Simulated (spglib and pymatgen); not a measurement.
Space group Fm-3m (No. 225); a = b = c = 9.0865 Å, α = β = γ = 90.00°

| atom | site | symmetry | x | y | z |
|---|---|---|---|---|---|
| Rb | 8c | -43m | 0.2500 | 0.2500 | 0.2500 |
| Y | 4b | m-3m | 0.5000 | 0.5000 | 0.5000 |
| Ag | 4a | m-3m | 0.0000 | 0.0000 | 0.0000 |
| F | 24e | 4m.m | 0.0000 | 0.0000 | 0.2630 |

List the strongest reflections for Cu Kα1 radiation (λ = 1.54056 Å).

Simulated powder pattern, Cu Kα1, λ = 1.54056 Å (kinematic, ideal powder, no thermal factors, no anomalous dispersion; the 30 strongest lines at most, above 1 %, up to 2θ = 90°):

| 2θ (°) | d (Å) | I/Imax (%) | hkl |
|---|---|---|---|
| 19.52 | 4.543 | 5.5 | (200) |
| 27.75 | 3.213 | 100 | (220) |
| 34.15 | 2.623 | 2.7 | (222) |
| 39.64 | 2.272 | 40 | (400) |
| 44.56 | 2.032 | 2.1 | (420) |
| 49.08 | 1.855 | 41 | (422) |
| 57.31 | 1.606 | 25 | (440) |
| 64.84 | 1.437 | 18 | (620) |
| 71.93 | 1.312 | 7.9 | (444) |
| 78.75 | 1.214 | 21 | (642) |
| 85.40 | 1.136 | 3.7 | (800) |

The structure is the DFT-relaxed one (GGA, GGA+U or r2SCAN) of Materials Project entry mp-1110786. Analysis: spglib and pymatgen, 0.01 Å.
